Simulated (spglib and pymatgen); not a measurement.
**Rb3Sb2Au3: one structure**

```cif
data_Au3Rb3Sb2
_chemical_formula_sum 'Rb3 Sb2 Au3'
_space_group_name_H-M_alt 'P 1'
_space_group_IT_number 1
_cell_length_a 8.22489
_cell_length_b 8.22489
_cell_length_c 8.22489
_cell_angle_alpha 46.779
_cell_angle_beta 46.779
_cell_angle_gamma 46.779
loop_
_space_group_symop_operation_xyz
  'x, y, z'
loop_
_atom_site_label
_atom_site_type_symbol
_atom_site_fract_x
_atom_site_fract_y
_atom_site_fract_z
_atom_site_occupancy
Rb1 Rb 0.50000 0.50000 0.50000 1
Rb2 Rb 0.91938 0.91938 0.91938 1
Rb3 Rb 0.08062 0.08062 0.08062 1
Sb1 Sb 0.24724 0.24724 0.24724 1
Sb2 Sb 0.75276 0.75276 0.75276 1
Au1 Au 0.50000 0.00000 0.50000 1
Au2 Au 0.50000 0.50000 0.00000 1
Au3 Au 0.00000 0.50000 0.50000 1
```

**Question.** Reduce this cell to its standard setting and name the space group.

**Answer.** Trigonal, point group -3m, Pearson symbol hR8; the primitive cell holds 8 atoms. Sites, in one of the equivalent choices of origin:

Space group R-3m, hexagonal axes (No. 166); a = b = 6.530 Å, c = 21.930 Å, α = β = 90.00°, γ = 120.00°

```json
[
 {"atom": "Rb", "site": "3b", "symmetry": "-3m", "x": "0.0000", "y": "0.0000", "z": "0.5000"},
 {"atom": "Rb", "site": "6c", "symmetry": "3m", "x": "0.0000", "y": "0.0000", "z": "0.0806"},
 {"atom": "Sb", "site": "6c", "symmetry": "3m", "x": "0.0000", "y": "0.0000", "z": "0.2472"},
 {"atom": "Au", "site": "9e", "symmetry": ".2/m", "x": "0.0000", "y": "0.5000", "z": "0.0000"}
]
```

Structure: Materials Project mp-9274, relaxed with DFT. Worked out with spglib and pymatgen to 0.01 Å.
